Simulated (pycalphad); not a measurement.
Computed with pycalphad from the COST 507 light-alloy database (1999), at 1 atm. The data set is of 1999 and partly superseded. Phase fractions are per mole of atoms.

### Question
Give the equilibrium state of Cu-64.4Y (at.%) at 452 °C.

### Answer
CUY, fraction 0.712, with 50.0 Y at.%; HCP_A3, fraction 0.288, with >99.99 Y at.%.

Database names, with the compositions (at.%) that they take in these runs: CUY: Cu 50 Y 50. HCP_A3 is hcp.
